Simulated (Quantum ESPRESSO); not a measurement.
Field gradients of CsLuS$_{2}$ from the PAW reconstruction of the field gradient on a scalar-relativistic PBE ground state (a modified build of Quantum ESPRESSO, JTH datasets). The input of pw.x:

```
&CONTROL
  calculation = 'scf'
  prefix = 'x'
  pseudo_dir = './pseudo'
  outdir = './out'
  tprnfor = .true.
/
&SYSTEM
  ibrav = 0
  nat = 8
  ntyp = 3
  ecutwfc = 45
  ecutrho = 180
  occupations = 'fixed'
  nbnd = 50
/
&ELECTRONS
  conv_thr = 1e-11
/
ATOMIC_SPECIES
Cs 132.905 Cs.GGA_PBE-JTH.UPF
Lu 174.967 Lu.GGA_PBE-JTH.UPF
S 32.060 S.GGA_PBE-JTH.UPF
CELL_PARAMETERS angstrom
    3.989209912951     0.000000000000     0.000000000000
   -1.994604956476     3.454757125644     0.000000000000
    0.000000000000     0.000000000000    16.056580000000
ATOMIC_POSITIONS crystal
Cs     0.333333000000     0.666667000000     0.250000000000
Cs     0.666666333333     0.333333666667     0.750000000000
Lu    -0.000000333333     0.000000333333     0.500000000000
Lu    -0.000000333333     0.000000333333     0.000000000000
S      0.333333000000     0.666667000000     0.910880000000
S      0.666666333333     0.333333666667     0.089120000000
S      0.666666333333     0.333333666667     0.410880000000
S      0.333333000000     0.666667000000     0.589120000000
K_POINTS automatic
7 7 2 0 0 0
```
The geometry is a computed Materials Project entry, not a measured one. It is CsLuS2 in P6₃/mmc; whether this form has been observed was not checked. Stability against distortions was not tested. Forces on the atoms reach 0.31 eV/Å at this level. The run has no spin polarisation.

Vzz is the sum of three terms, each taken along its main axis: the smooth valence density, the ions (nucleus and frozen core) with the augmentation charges of all other spheres, and the all-electron minus smooth density in the atom's own sphere. The split hangs on the datasets.  Cores are frozen. Against all-electron runs on small test molecules, this scheme's |Vzz| missed by −3 % on S. Cs, Lu had no test against all-electron runs. Spin–orbit coupling is left out, a limit on Cs, Lu.

```json
[
 {"site": "Cs (atoms 1, 2)", "smooth valence density": "-0.106", "ions and other spheres": "0.099", "own sphere": "?", "Vzz (a.u.)": "?"},
 {"site": "Lu (atoms 3, 4)", "smooth valence density": "0.162", "ions and other spheres": "-0.163", "own sphere": "?", "Vzz (a.u.)": "?"},
 {"site": "S (atoms 5, 6, 7, 8)", "smooth valence density": "0.039", "ions and other spheres": "-0.040", "own sphere": "?", "Vzz (a.u.)": "?"}
]
```

Question: Some entries are withheld; supply them.

Answer: 
- Cs (atoms 1, 2), own sphere: -1.859
- Cs (atoms 1, 2), Vzz (a.u.): -1.866
- Lu (atoms 3, 4), own sphere: 0.512
- Lu (atoms 3, 4), Vzz (a.u.): 0.511
- S (atoms 5, 6, 7, 8), own sphere: -0.035
- S (atoms 5, 6, 7, 8), Vzz (a.u.): -0.036
